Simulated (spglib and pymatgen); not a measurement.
Space group C2/m (No. 12); a = 17.8871 Å, b = 7.9448 Å, c = 5.6115 Å, α = 90.00°, β = 107.95°, γ = 90.00°

```tsv
atom	site	symmetry	x	y	z
Fe	4f	-1	0.2500	0.2500	0.5000
Fe	8j	1	0.4167	0.2465	0.1585
Bi	4i	m	0.2489	0.0000	0.0297
Bi	4i	m	0.0826	0.5000	0.3805
Bi	4i	m	0.0849	0.0000	0.3749
O	4i	m	0.3843	0.0000	0.1886
O	4g	2	0.0000	0.2874	0.0000
O	8j	1	0.1820	0.2314	0.1284
O	8j	1	0.1517	0.2098	0.5963
O	4h	2	0.5000	0.1795	0.5000
O	4i	m	0.0568	0.0000	0.7455
O	4i	m	0.2690	0.0000	0.4559
```

Primitive lattice vectors (Å):
```
 8.9436  -3.9724   0.0000
 8.9436   3.9724   0.0000
-1.7295   0.0000   5.3383
```

Question: Compute the reciprocal basis b1, b2, b3 (a_i·b_j = 2π δ_ij).

Answer: rows in 1/Å:
```
 0.3513  -0.7909   0.1138
 0.3513   0.7909   0.1138
 0.0000   0.0000   1.1770
```

Zone volume 0.6539 Å⁻³.

Question: Reduce the Γ-centred 6×6×6 Monkhorst–Pack mesh by symmetry and time reversal: how many points are left?

Answer: 68 of 216.

Coordinates from mp-1193035 of the Materials Project (computed, not measured). Worked out with spglib and pymatgen to 0.01 Å.
